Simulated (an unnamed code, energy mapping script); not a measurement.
## Spin model of MnTlTe2 from collinear orders

Aim: the exchange couplings of MnTlTe2 from the energies of a few collinear orders, and the ordering temperature that they give.

Calculated with the unnamed code; PBE with U = 4 eV on Mn d, ortho-atomic projectors; plane waves, U on orthogonalised atomic orbitals unless named otherwise, collinear spin, no spin–orbit coupling.

This is a report of a sequence of runs, with most program output left out.

### 1. Set-up

The structure is trigonal, space group R3m (No. 160). Conventional cell: a = 4.222 Å, b = 4.222 Å, c = 23.884 Å, α = 90.00°, β = 90.00°, γ = 120.00°. Nearest to Mn lie 6 Te at 2.89 to 2.91 Å. Nearest to Tl lie 6 Te at 3.42 to 3.43 Å. Nearest to Te lie 3 Mn at 2.91 Å and 3 Tl at 3.42 Å. Nearest to Te lie 3 Mn at 2.89 Å and 3 Tl at 3.43 Å. invented: TlCrS2 (R3m) with Te for S, Mn for Cr. Farther neighbours and most contacts between anions are not listed.

Coordinates:

```cif
data_structure
_symmetry_space_group_name_H-M 'R3m:H'
_symmetry_Int_Tables_number 160
_cell_length_a 4.2216
_cell_length_b 4.2216
_cell_length_c 23.8844
_cell_angle_alpha 90.000
_cell_angle_beta 90.000
_cell_angle_gamma 120.000
_cell_volume 368.64
loop_
_atom_site_label
_atom_site_type_symbol
_atom_site_symmetry_multiplicity
_atom_site_Wyckoff_symbol
_atom_site_fract_x
_atom_site_fract_y
_atom_site_fract_z
_atom_site_occupancy
Mn1 Mn 3 a 0.66667 0.33333 0.33280 1
Tl1 Tl 3 a 0.00000 0.00000 0.16674 1
Te1 Te 3 a 0.33333 0.66667 0.06632 1
Te2 Te 3 a 0.33333 0.66667 0.26750 1
```

This cell was built for the study (invented: TlCrS2 (R3m) with Te for S, Mn for Cr), not taken from an experiment; the compound need not form in this structure.

The cell was relaxed beforehand in the unnamed code under PBE with U = 4 eV on Mn d, ortho-atomic projectors, from parallel moments.

A Hubbard U penalises fractional filling of the shell. It raises the cost of virtual hops to the neighbours, so couplings that rest on such hops usually weaken.

### 2. A first run with parallel moments

One run in the crystal's own cell, under PBE with U = 3.6 eV on Mn d, ortho-atomic projectors, shows which elements keep a moment. Transition or f elements with 0.3 μB or more enter the spin model; moments induced on other atoms do not.

File input.yaml:

```yaml
crystal:
  lattice:
    - [2.110812545, 1.218678191, 7.961465255]
    - [-2.110812545, 1.218678191, 7.961465255]
    - [0.0, -2.437356382, 7.961465255]
  atoms:
    - { symbol: Mn, position: [0.999470699, 0.999470699, 0.999470699], spin: 4.5 }
    - { symbol: Tl, position: [0.16674122, 0.16674122, 0.16674122] }
    - { symbol: Te, position: [0.399650913, 0.399650913, 0.399650913] }
    - { symbol: Te, position: [0.600837168, 0.600837168, 0.600837168] }
magnetization:
  spin_polarized: true
kpoints:
  mp_grid: { grid: [7, 7, 7] }
hamiltonian:
  xc: pbe
  hubbard:
    sites: [{ species: Mn, l: d, u_eff: 3.6 }]
    projectors: ortho-atomic
scf:
  occupations: { method: fermi_dirac, width: 0.05 }
output:
  eigenvalues: true
```

Launch:

```console
$ dft run input.yaml --threads 4 --pin off --max-ram 8192MiB --backend cpu --events-out ev --progress --plain --runs-dir out
```

Run time: 16 s. Hardware: 4 threads of Arm Neoverse V1, shared host; peak memory 0.67 GiB.

Spin moment in the sphere by atom:

| atom | spin moment in the sphere (μB) |
| --- | --- |
| Mn1 | 4.44 |
| Tl2 | 0.01 |
| Te3 | -0.18 |
| Te4 | -0.17 |

The run ends ferromagnetic; Mn carries the moments.

### 3. A run to fix the orbital filling

A corrected shell can settle in several orbital fillings. One parallel run, with an occupation width a fifth wider than the orders use, therefore is to supply the occupation matrices. All orders start from them.

input.yaml, the sections that differ from step 2:

```yaml
kpoints:
  mp_grid: { grid: [10, 10, 10] }
hamiltonian:
  xc: pbe
  hubbard:
    sites: [{ species: Mn, l: d, u_eff: 4.0 }]
    projectors: ortho-atomic
scf:
  occupations: { method: fermi_dirac, width: 0.06 }
# crystal, magnetization, output: as in step 2
```

Wall time 42 s (4 threads); peak memory 1.1 GiB.

Read from the output:

* final state: ferromagnetic
* electrons in the corrected shells: 5.320 e
* largest moment: 4.469 μB

### 4. Run 1 (parallel; cell A, 8 atoms)

The parallel order is the zero of energy for this cell and mesh.

File input.yaml:

```yaml
crystal:
  lattice:
    - [-4.22162509, 0.0, 0.0]
    - [0.0, 7.312069146, 0.0]
    - [2.110812545, -1.218678191, -7.961465255]
  atoms:
    - { symbol: Mn, position: [0.500793952, 0.50026465, 0.001587903], spin: 4.5 }
    - { symbol: Mn, position: [0.000793952, 0.000264651, 0.001587903], spin: 4.5 }
    - { symbol: Tl, position: [0.74988817, 0.91662939, 0.49977634] }
    - { symbol: Tl, position: [0.24988817, 0.41662939, 0.49977634] }
    - { symbol: Te, position: [0.40052363, 0.800174544, 0.801047261] }
    - { symbol: Te, position: [0.90052363, 0.300174544, 0.801047261] }
    - { symbol: Te, position: [0.098744248, 0.699581416, 0.197488496] }
    - { symbol: Te, position: [0.598744248, 0.199581416, 0.197488496] }
magnetization:
  spin_polarized: true
kpoints:
  mp_grid: { grid: [9, 5, 9] }
hamiltonian:
  xc: pbe
  hubbard:
    sites:
      - { species: Mn, l: d, u_eff: 4.0 }
      - { site: 0, l: d, u_eff: 4.0, starting_ns: [{ spin: up, occupation_matrix: mn1_major }, { spin: down, occupation_matrix: mn1_minor }] }
      - { site: 1, l: d, u_eff: 4.0, starting_ns: [{ spin: up, occupation_matrix: mn1_major }, { spin: down, occupation_matrix: mn1_minor }] }
    projectors: ortho-atomic
    occupation_matrices:
      mn1_major:
        matrix:
          - [0.997, 0.0, 0.0, 0.0, 0.0]
          - [0.0, 0.982, 0.0, 0.0, -0.012]
          - [0.0, 0.0, 0.982, -0.012, 0.0]
          - [0.0, 0.0, -0.012, 0.988, 0.0]
          - [0.0, -0.012, 0.0, 0.0, 0.988]
      mn1_minor:
        matrix:
          - [0.024, 0.0, 0.0, 0.0, 0.0]
          - [0.0, 0.109, 0.0, 0.0, 0.063]
          - [0.0, 0.0, 0.109, 0.063, 0.0]
          - [0.0, 0.0, 0.063, 0.071, 0.0]
          - [0.0, 0.063, 0.0, 0.0, 0.071]
scf:
  occupations: { method: fermi_dirac, width: 0.05 }
output:
  eigenvalues: true
  write_density: true
  write_potential: true
  elf: true
  volumetric_format: npy
```

Run time: 3.7 min. Hardware: 4 threads; peak memory 3.3 GiB.

Spin moment in the sphere by atom:

| atom | spin moment in the sphere (μB) |
| --- | --- |
| Mn1 | 4.47 |
| Mn2 | 4.47 |
| Tl3 | 0.00 |
| Tl4 | 0.00 |
| Te5 | -0.19 |
| Te6 | -0.19 |
| Te7 | -0.19 |
| Te8 | -0.19 |

The run ends ferromagnetic.

Spin density in the ab plane at fractional z = 0.002, with atoms of Mn within 0.2 Å of it.

Ten even steps from '_' (0.0 e/Å³) to '@' (7.7 e/Å³), each cell a mean:
```
**--____________________..==
::..______________________..
____________________________
____________________________
____________________________
____________________________
____________________________
____________________________
____________________________
____________....____________
__________..--==::__________
__________::##@@++..________
__________..++##==__________
____________......__________
____________________________
____________________________
____________________________
____________________________
____________________________
____________________________
____________________________
..__________________________
++--____________________..--
@@++..__________________::**
```
Columns run along a (4.2 Å), rows up along b (7.3 Å). Atoms in or near the plane, at fractional coordinates: Mn at (0.50, 0.50), Mn at (0.00, 0.00).

ELF in the ab plane at fractional z = 0.002, with atoms of Mn within 0.2 Å of it. It is the smooth field of the valence electrons, not physical close to the nuclei.

Values, 24 rows by 14 columns, each cell a mean:
```
0.82 0.70 0.40 0.17 0.15 0.19 0.18 0.18 0.19 0.18 0.14 0.22 0.52 0.75
0.59 0.48 0.25 0.14 0.19 0.24 0.25 0.24 0.25 0.23 0.16 0.15 0.33 0.52
0.23 0.19 0.13 0.16 0.23 0.29 0.32 0.32 0.31 0.28 0.21 0.14 0.15 0.21
0.15 0.15 0.16 0.18 0.23 0.30 0.34 0.36 0.33 0.27 0.21 0.17 0.15 0.15
0.25 0.23 0.19 0.17 0.20 0.27 0.32 0.34 0.31 0.23 0.18 0.17 0.20 0.23
0.33 0.29 0.21 0.17 0.17 0.23 0.29 0.31 0.27 0.20 0.16 0.17 0.24 0.30
0.38 0.34 0.25 0.19 0.17 0.20 0.24 0.25 0.23 0.18 0.17 0.20 0.28 0.36
0.40 0.37 0.30 0.23 0.18 0.16 0.16 0.16 0.16 0.17 0.19 0.25 0.33 0.39
0.39 0.37 0.32 0.24 0.16 0.13 0.15 0.17 0.15 0.13 0.18 0.26 0.34 0.38
0.31 0.31 0.27 0.19 0.14 0.26 0.41 0.47 0.37 0.20 0.15 0.22 0.29 0.31
0.22 0.23 0.21 0.15 0.19 0.46 0.69 0.75 0.63 0.35 0.16 0.17 0.22 0.23
0.16 0.17 0.17 0.14 0.25 0.59 0.82 0.88 0.77 0.46 0.18 0.14 0.18 0.17
0.17 0.18 0.18 0.14 0.22 0.54 0.77 0.83 0.71 0.41 0.17 0.15 0.19 0.18
0.25 0.25 0.23 0.17 0.15 0.32 0.50 0.56 0.45 0.24 0.14 0.19 0.24 0.25
0.32 0.31 0.27 0.21 0.14 0.16 0.22 0.25 0.20 0.14 0.16 0.23 0.29 0.32
0.36 0.33 0.27 0.21 0.17 0.15 0.15 0.15 0.15 0.16 0.18 0.23 0.30 0.34
0.34 0.31 0.24 0.18 0.17 0.20 0.23 0.24 0.22 0.19 0.17 0.20 0.27 0.33
0.31 0.27 0.20 0.16 0.17 0.24 0.31 0.33 0.29 0.21 0.17 0.17 0.22 0.29
0.25 0.22 0.18 0.17 0.20 0.29 0.36 0.38 0.34 0.25 0.19 0.17 0.20 0.23
0.16 0.16 0.17 0.19 0.25 0.33 0.39 0.40 0.37 0.30 0.23 0.18 0.16 0.16
0.18 0.15 0.13 0.18 0.26 0.34 0.38 0.39 0.37 0.32 0.24 0.16 0.14 0.16
0.45 0.35 0.19 0.15 0.22 0.29 0.32 0.32 0.31 0.28 0.20 0.14 0.24 0.39
0.77 0.65 0.36 0.16 0.17 0.22 0.22 0.21 0.22 0.21 0.15 0.20 0.48 0.70
0.88 0.77 0.46 0.18 0.14 0.18 0.17 0.16 0.17 0.17 0.14 0.25 0.59 0.82
```
Columns run along a (4.2 Å), rows up along b (7.3 Å). Atoms in or near the plane, at fractional coordinates: Mn at (0.50, 0.50), Mn at (0.00, 0.00).

### 5. Compensated +− start in cell A (8 atoms)

This order reverses 4 of the 6 neighbours at 4.22 Å and 4 of the 6 neighbours at 7.31 Å, counted for an average magnetic atom.

Edit input.yaml of step 4 so:

```diff
@@ -7,3 +7,3 @@
     - { symbol: Mn, position: [0.500793952, 0.50026465, 0.001587903], spin: 4.5 }
-    - { symbol: Mn, position: [0.000793952, 0.000264651, 0.001587903], spin: 4.5 }
+    - { symbol: Mn, position: [0.000793952, 0.000264651, 0.001587903], spin: -4.5 }
     - { symbol: Tl, position: [0.74988817, 0.91662939, 0.49977634] }
@@ -24,3 +24,3 @@
       - { site: 0, l: d, u_eff: 4.0, starting_ns: [{ spin: up, occupation_matrix: mn1_major }, { spin: down, occupation_matrix: mn1_minor }] }
-      - { site: 1, l: d, u_eff: 4.0, starting_ns: [{ spin: up, occupation_matrix: mn1_major }, { spin: down, occupation_matrix: mn1_minor }] }
+      - { site: 1, l: d, u_eff: 4.0, starting_ns: [{ spin: up, occupation_matrix: mn1_minor }, { spin: down, occupation_matrix: mn1_major }] }
     projectors: ortho-atomic
```

Elapsed: 3.7 min, on 4 threads; peak memory 3.4 GiB; 14 min of CPU time.

Spin moment in the sphere by atom:

| atom | spin moment in the sphere (μB) |
| --- | --- |
| Mn1 | 4.46 |
| Mn2 | -4.46 |
| Tl3 | 0.00 |
| Tl4 | 0.00 |
| Te5 | 0.04 |
| Te6 | -0.04 |
| Te7 | -0.06 |
| Te8 | 0.06 |

The run ends antiferromagnetic, 78.75 meV a magnetic atom above the parallel order of its cell (energies taken at zero occupation width, not the printed F).

Spin density in the ab plane at fractional z = 0.002, with atoms of Mn within 0.2 Å of it.

Ten even steps from '_' (-7.7 e/Å³) to '@' (7.7 e/Å³), each cell a mean:
```
..--======================::
--==========================
============================
============================
============================
============================
============================
==========++++++++++========
========++++++++++++++======
======++++++++++++++++======
======++++++**##**++++++====
======++++**%%@@##++++++====
======++++++##%%##++++++====
======++++++++++++++++++====
========++++++++++++++======
==========++++++++++========
============================
============================
============================
============================
============================
============================
::--======================--
__::====================--..
```
Columns run along a (4.2 Å), rows up along b (7.3 Å). Atoms in or near the plane, at fractional coordinates: Mn at (0.50, 0.50), Mn at (0.00, 0.00).

ELF in the ab plane at fractional z = 0.002, with atoms of Mn within 0.2 Å of it. It is the smooth field of the valence electrons, not physical close to the nuclei.

Values, 24 rows by 14 columns, each cell a mean:
```
0.82 0.70 0.40 0.17 0.15 0.19 0.18 0.18 0.19 0.18 0.14 0.21 0.52 0.75
0.59 0.48 0.25 0.14 0.18 0.23 0.24 0.24 0.24 0.22 0.16 0.15 0.33 0.52
0.23 0.19 0.13 0.16 0.23 0.29 0.31 0.32 0.31 0.27 0.20 0.14 0.15 0.21
0.15 0.15 0.15 0.18 0.23 0.29 0.34 0.35 0.33 0.27 0.21 0.17 0.15 0.15
0.24 0.22 0.19 0.17 0.19 0.26 0.32 0.34 0.30 0.23 0.18 0.17 0.20 0.23
0.32 0.29 0.21 0.17 0.17 0.22 0.28 0.30 0.27 0.20 0.16 0.17 0.24 0.30
0.37 0.34 0.25 0.19 0.17 0.20 0.23 0.25 0.22 0.18 0.17 0.20 0.28 0.35
0.40 0.37 0.30 0.23 0.18 0.16 0.16 0.16 0.16 0.16 0.19 0.25 0.33 0.38
0.38 0.37 0.31 0.23 0.16 0.13 0.15 0.17 0.15 0.13 0.18 0.26 0.34 0.37
0.31 0.31 0.27 0.19 0.14 0.26 0.41 0.47 0.37 0.20 0.14 0.22 0.29 0.31
0.22 0.23 0.21 0.15 0.19 0.46 0.69 0.75 0.63 0.35 0.16 0.17 0.22 0.23
0.16 0.17 0.17 0.13 0.25 0.59 0.82 0.88 0.77 0.46 0.18 0.14 0.17 0.17
0.17 0.18 0.18 0.14 0.22 0.54 0.77 0.83 0.71 0.41 0.17 0.15 0.18 0.18
0.25 0.25 0.23 0.16 0.15 0.32 0.50 0.56 0.45 0.24 0.14 0.19 0.24 0.25
0.32 0.31 0.27 0.20 0.14 0.15 0.22 0.25 0.20 0.14 0.16 0.23 0.29 0.31
0.35 0.33 0.27 0.21 0.17 0.15 0.14 0.15 0.14 0.15 0.18 0.23 0.29 0.34
0.34 0.30 0.23 0.18 0.17 0.20 0.23 0.24 0.22 0.19 0.17 0.20 0.26 0.32
0.30 0.27 0.20 0.16 0.17 0.24 0.30 0.33 0.29 0.21 0.17 0.17 0.22 0.28
0.25 0.22 0.18 0.17 0.20 0.28 0.35 0.37 0.34 0.25 0.19 0.17 0.20 0.23
0.16 0.16 0.16 0.19 0.25 0.33 0.38 0.40 0.37 0.30 0.23 0.18 0.16 0.16
0.18 0.15 0.13 0.18 0.26 0.33 0.37 0.38 0.36 0.31 0.23 0.16 0.14 0.16
0.45 0.35 0.19 0.15 0.22 0.29 0.31 0.32 0.31 0.27 0.19 0.14 0.24 0.39
0.77 0.65 0.36 0.16 0.16 0.22 0.22 0.22 0.22 0.21 0.15 0.20 0.48 0.70
0.88 0.77 0.46 0.18 0.14 0.18 0.17 0.16 0.17 0.17 0.13 0.25 0.59 0.82
```
Columns run along a (4.2 Å), rows up along b (7.3 Å). Atoms in or near the plane, at fractional coordinates: Mn at (0.50, 0.50), Mn at (0.00, 0.00).

### 6. Parallel start in cell B (12 atoms)

A new cell needs its own zero of energy.

File input.yaml:

```yaml
crystal:
  lattice:
    - [-4.22162509, 0.0, 0.0]
    - [-2.110812545, 1.218678191, 7.961465255]
    - [-2.110812545, 10.968103719, 0.0]
  atoms:
    - { symbol: Mn, position: [0.667372401, 0.998412097, 0.6668431], spin: 4.5 }
    - { symbol: Mn, position: [0.000705735, 0.998412097, 0.000176434], spin: 4.5 }
    - { symbol: Mn, position: [0.334039068, 0.998412097, 0.333509767], spin: 4.5 }
    - { symbol: Tl, position: [0.777678373, 0.50022366, 0.944419593] }
    - { symbol: Tl, position: [0.111011707, 0.50022366, 0.277752927] }
    - { symbol: Tl, position: [0.44434504, 0.50022366, 0.61108626] }
    - { symbol: Te, position: [0.467132116, 0.198952739, 0.866783029] }
    - { symbol: Te, position: [0.800465449, 0.198952739, 0.200116362] }
    - { symbol: Te, position: [0.133798783, 0.198952739, 0.533449696] }
    - { symbol: Te, position: [0.198883776, 0.802511504, 0.799720944] }
    - { symbol: Te, position: [0.532217109, 0.802511504, 0.133054277] }
    - { symbol: Te, position: [0.865550443, 0.802511504, 0.466387611] }
magnetization:
  spin_polarized: true
kpoints:
  mp_grid: { grid: [9, 9, 9] }
hamiltonian:
  xc: pbe
  hubbard:
    sites:
      - { species: Mn, l: d, u_eff: 4.0 }
      - { site: 0, l: d, u_eff: 4.0, starting_ns: [{ spin: up, occupation_matrix: mn1_major }, { spin: down, occupation_matrix: mn1_minor }] }
      - { site: 1, l: d, u_eff: 4.0, starting_ns: [{ spin: up, occupation_matrix: mn1_major }, { spin: down, occupation_matrix: mn1_minor }] }
      - { site: 2, l: d, u_eff: 4.0, starting_ns: [{ spin: up, occupation_matrix: mn1_major }, { spin: down, occupation_matrix: mn1_minor }] }
    projectors: ortho-atomic
    occupation_matrices:
      mn1_major:
        matrix:
          - [0.997, 0.0, 0.0, 0.0, 0.0]
          - [0.0, 0.982, 0.0, 0.0, -0.012]
          - [0.0, 0.0, 0.982, -0.012, 0.0]
          - [0.0, 0.0, -0.012, 0.988, 0.0]
          - [0.0, -0.012, 0.0, 0.0, 0.988]
      mn1_minor:
        matrix:
          - [0.024, 0.0, 0.0, 0.0, 0.0]
          - [0.0, 0.109, 0.0, 0.0, 0.063]
          - [0.0, 0.0, 0.109, 0.063, 0.0]
          - [0.0, 0.0, 0.063, 0.071, 0.0]
          - [0.0, 0.063, 0.0, 0.0, 0.071]
scf:
  occupations: { method: fermi_dirac, width: 0.05 }
output:
  eigenvalues: true
```

Run time: 20 s. Hardware: 4 threads; peak memory 2.9 GiB.

The run ended with an error.

The program's message: “Error: memory limit exceeded: the `cold-start seed` phase needs 8.14 GiB against the run's memory maximum of 8.00 GiB; largest carriers: wavefunctions 5.15 GiB, hubbard atomic tables 2.44 GiB, unmodel …”

### 7. Order 4: parallel, cell C of 12 atoms

The parallel order again, as the reference for this cell.

input.yaml, the sections that differ from step 6:

```yaml
crystal:
  lattice:
    - [-6.332437635, -3.656034573, 0.0]
    - [-6.332437635, 3.656034573, 0.0]
    - [-2.110812545, -1.218678191, -7.961465255]
  atoms:
    - { symbol: Mn, position: [0.666137366, 0.666666667, 0.001587903], spin: 4.5 }
    - { symbol: Mn, position: [0.332804032, 0.333333333, 0.001587903], spin: 4.5 }
    - { symbol: Mn, position: [0.999470699, 0.0, 0.001587903], spin: 4.5 }
    - { symbol: Tl, position: [0.833407887, 0.666666667, 0.49977634] }
    - { symbol: Tl, position: [0.500074553, 0.333333333, 0.49977634] }
    - { symbol: Tl, position: [0.16674122, 0.0, 0.49977634] }
    - { symbol: Te, position: [0.06631758, 0.666666667, 0.801047261] }
    - { symbol: Te, position: [0.732984246, 0.333333333, 0.801047261] }
    - { symbol: Te, position: [0.399650913, 0.0, 0.801047261] }
    - { symbol: Te, position: [0.267503835, 0.666666667, 0.197488496] }
    - { symbol: Te, position: [0.934170501, 0.333333333, 0.197488496] }
    - { symbol: Te, position: [0.600837168, 0.0, 0.197488496] }
kpoints:
  mp_grid: { grid: [6, 6, 5] }
# magnetization, hamiltonian, scf, output: as in step 6
```

The job ended after 4 min (4 threads; peak memory 3.9 GiB; 16 min of CPU time).

The run ends ferromagnetic. For each magnetic atom its energy differs from the parallel run of the first cell by -0.68 meV, an error that one common reference would have brought in.

### 8. Uncompensated ++− start in cell C (12 atoms)

This order reverses 4 of the 6 neighbours at 4.22 Å and 0 of the 6 neighbours at 7.31 Å, counted for an average magnetic atom.

Edit input.yaml of step 7 so:

```diff
@@ -8,3 +8,3 @@
     - { symbol: Mn, position: [0.332804032, 0.333333333, 0.001587903], spin: 4.5 }
-    - { symbol: Mn, position: [0.999470699, 0.0, 0.001587903], spin: 4.5 }
+    - { symbol: Mn, position: [0.999470699, 0.0, 0.001587903], spin: -4.5 }
     - { symbol: Tl, position: [0.833407887, 0.666666667, 0.49977634] }
@@ -29,3 +29,3 @@
       - { site: 1, l: d, u_eff: 4.0, starting_ns: [{ spin: up, occupation_matrix: mn1_major }, { spin: down, occupation_matrix: mn1_minor }] }
-      - { site: 2, l: d, u_eff: 4.0, starting_ns: [{ spin: up, occupation_matrix: mn1_major }, { spin: down, occupation_matrix: mn1_minor }] }
+      - { site: 2, l: d, u_eff: 4.0, starting_ns: [{ spin: up, occupation_matrix: mn1_minor }, { spin: down, occupation_matrix: mn1_major }] }
     projectors: ortho-atomic
```

Run time: 3.7 min. Hardware: 4 threads; peak memory 3.9 GiB; 14 min of CPU time.

The run ends ferrimagnetic, 87.66 meV a magnetic atom above the parallel order of its cell (energies taken at zero occupation width, not the printed F).

(Continued in part 2 of 2.)

[Logs and program files are shortened in this print: banners, set-up blocks, solver, clock and traceback lines can be left out without a mark of their own.]

[Logs are printed without paths, hosts, clocks, repeated set-up lines and the standing remarks that a program may print on its own settings, such as how far it seeks lower states.]

[Hosts, paths, dates, database ids (printed as entryN), source tags and the programs' standing remarks are cut or masked in the printed files.]

[Where a cell is said to come from a database of computed structures, the database is the Materials Project.]
